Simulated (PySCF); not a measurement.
Gas-phase reaction: 6 CH₃SiH₃ + 2 C₃H₆ (cyclic) → 3 Si₂H₆ + 3 C₄H₁₀ (n-butane)

Energies from PySCF, thermal terms from the rigid-rotor harmonic-oscillator model, ideal gas at 1 bar. S°(298 K) at PBE0/def2-TZVP differs from the NASA 1993 table for C₄H₁₀ (n-butane) (-9 J/mol/K); whether the harmonic model or the table's entry is off was not settled. † marks an energy on the PBE0/def2-TZVP geometry and frequencies; other levels use their own. CCSD(T) freezes the core. 6-31G* has spherical d functions here. All species are closed-shell singlets. B3LYP is the form with VWN-RPA correlation. CCSD(T) isn't extrapolated to the basis-set limit. The harmonic model lacks anharmonicity and excited electronic states, which grow with temperature; levels with a mode under 35 cm⁻¹ are left out. Internal rotation in CH₃SiH₃, Si₂H₆, C₄H₁₀ (n-butane) is treated as a harmonic vibration of one conformer, which makes the entropy rough.

ΔH° and ΔS° at 298 K: B3LYP/6-31G* -142 kJ, -287 J/K; BLYP/def2-TZVP† -63 kJ, -283 J/K; CCSD(T)/def2-SVP† -155 kJ, -283 J/K.

Question: With the heat capacities included, give log10 K (1 bar) at 600, 800, 1000, 1400, 1800 K from B3LYP/6-31G*, BLYP/def2-TZVP†, CCSD(T)/def2-SVP†.

Answer: 
```
T (K)  B3LYP/6-31G*  BLYP/def2-TZVP†  CCSD(T)/def2-SVP†
-----  ------------  ---------------  -----------------
600            -2.6             -9.3               -1.2
800            -5.6            -10.6               -4.5
1000           -7.4            -11.3               -6.5
1400           -9.4            -12.1               -8.6
1800          -10.4            -12.4               -9.7
```
